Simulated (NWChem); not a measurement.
System: C₃H₆OSi; SMILES C1=C[SiH2]CO1

```xyz
11

C      0.8001     1.2128     0.0000
C      1.3497    -0.0180     0.0000
Si    -0.0285    -1.2477     0.0000
C     -1.3126     0.1893     0.0000
O     -0.5376     1.4243     0.0000
H      1.3402     2.1575     0.0000
H      2.4263    -0.1367     0.0000
H     -0.1438    -2.1283     1.1973
H     -0.1438    -2.1283    -1.1973
H     -1.9557     0.2156     0.8854
H     -1.9557     0.2156    -0.8854
```
Atoms are numbered in this order, from 1.

Program: NWChem. Pople sets run with spherical d functions. Geometry: optimised at B3LYP/6-31G* (spherical d). Level: B3LYP/6-31G* with SMD (1 M gas to 1 M solution), gas-phase geometry. Reactions with the solvent are ignored.

For solvent toluene:

| Property | Result |
|---|---|
| solvation free energy (kcal/mol) | -2.1 |
| cavity-dispersion-structure term (kcal/mol) | -0.5 |

Problem. Estimate the same quantities for solvent water.

Solution. The solvation free energy (kcal/mol) is 0.4. The cavity-dispersion-structure term (kcal/mol) is 4.2.
